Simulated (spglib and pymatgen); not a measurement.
## LaIn₅Ir: a form to analyse

A powder of LaIn5Ir is tetragonal.

Simulated powder pattern, Fe Kα, λ = 1.93735 Å (kinematic, ideal powder, no thermal factors, no anomalous dispersion; the 18 strongest lines at most, above 1 %, up to 2θ = 90°):

```csv
2θ (°),I/Imax (%)
14.59,6.1
23.69,17
27.93,17
36.94,14
38.11,11
44.77,9.1
45.37,100
48.47,54
56.87,5.2
57.22,10
63.27,5.5
68.11,11
70.97,18
71.60,6.3
81.53,8.1
87.94,5.5
88.36,33
88.53,6.6
```

### Question
Index the lines and give the lattice centring and cell parameters.

### Answer
Centring P, a = b = 4.7197 Å, c = 7.6300 Å, α = β = γ = 90.00°. Lines: 14.59° (001), 23.69° (100), 27.93° (101), 36.94° (111), 38.11° (102), 44.77° (003), 45.37° (112), 48.47° (200), 56.87° (211), 57.22° (113), 63.27° (212), 68.11° (203), 70.97° (220), 71.60° (114), 81.53° (204), 87.94° (223), 88.36° (312), 88.53° (115). The structure behind the pattern has space group P4/mmm (No. 123); the lines alone need not fix it.

Structure: Materials Project mp-20911, relaxed with DFT. (spglib and pymatgen; tolerance 0.01 Å.)
